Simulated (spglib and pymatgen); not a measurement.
```xyz
40
Lattice="5.1134 2.9522 6.4369 -5.1134 2.9522 6.4369 0.0000 -5.9045 6.4369" Properties=species:S:1:pos:R:3 pbc="T T T"
Mn     0.0000     0.0000    14.6008
Mn     0.0000     0.0000     4.7099
Te     1.6368     1.3737    11.5150
Te    -1.6368    -1.3737     7.7957
Te     0.3712    -2.1044    11.5150
Te    -0.3712     2.1044     7.7957
Te    -2.0080     0.7307    11.5150
Te     2.0080    -0.7307     7.7957
Te     4.5510    -0.8928    11.1114
Te    -4.5510     0.8928     8.1993
Te    -3.0486    -3.4949    11.1114
Te     3.0486     3.4949     8.1993
Te    -1.5023     4.3876    11.1114
Te     1.5023    -4.3876     8.1993
O      1.6568     0.7741    13.3630
O     -1.6568    -0.7741     5.9477
O     -0.1580    -1.8218    13.3630
O      0.1580     1.8218     5.9477
O     -1.4988     1.0478    13.3630
O      1.4988    -1.0478     5.9477
O     -0.4945     1.7368    15.7170
O      0.4945    -1.7368     3.5937
O      1.7514    -0.4402    15.7170
O     -1.7514     0.4402     3.5937
O     -1.2569    -1.2966    15.7170
O      1.2569     1.2966     3.5937
O      0.0000     0.0000    11.3759
O      0.0000     0.0000     7.9348
O      2.5787     0.0062    10.6807
O     -2.5787    -0.0062     8.6299
O     -1.2840    -2.2363    10.6807
O      1.2840     2.2363     8.6299
O     -1.2947     2.2301    10.6807
O      1.2947    -2.2301     8.6299
O     -3.9036    -1.8174    11.4995
O      3.9036     1.8174     7.8112
O      0.3779     4.2893    11.4995
O     -0.3779    -4.2893     7.8112
O      3.5257    -2.4719    11.4995
O     -3.5257     2.4719     7.8112
```

**Question.** Find the space group, the conventional cell and the occupied Wyckoff positions.

**Answer.** Trigonal, point group -3, Pearson symbol hR40; the primitive cell holds 40 atoms. Sites, in one of the equivalent choices of origin:

Space group R-3, hexagonal axes (No. 148); a = b = 10.2269 Å, c = 19.3107 Å, α = β = 90.00°, γ = 120.00°

| atom | site | symmetry | x | y | z |
|---|---|---|---|---|---|
| Mn | 6c | 3. | 0.0000 | 0.0000 | 0.2439 |
| Te | 18f | 1 | 0.0957 | 0.5116 | 0.0704 |
| Te | 18f | 1 | 0.2325 | 0.1713 | 0.0913 |
| O | 18f | 1 | 0.1183 | 0.2057 | 0.3080 |
| O | 18f | 1 | 0.1961 | 0.1464 | 0.1861 |
| O | 6c | 3. | 0.0000 | 0.0000 | 0.4109 |
| O | 18f | 1 | 0.0815 | 0.4142 | 0.2198 |
| O | 18f | 1 | 0.0542 | 0.1824 | 0.0712 |

The structure is the DFT-relaxed one (GGA, GGA+U or r2SCAN) of Materials Project entry mp-1201691. (spglib and pymatgen; tolerance 0.01 Å.)
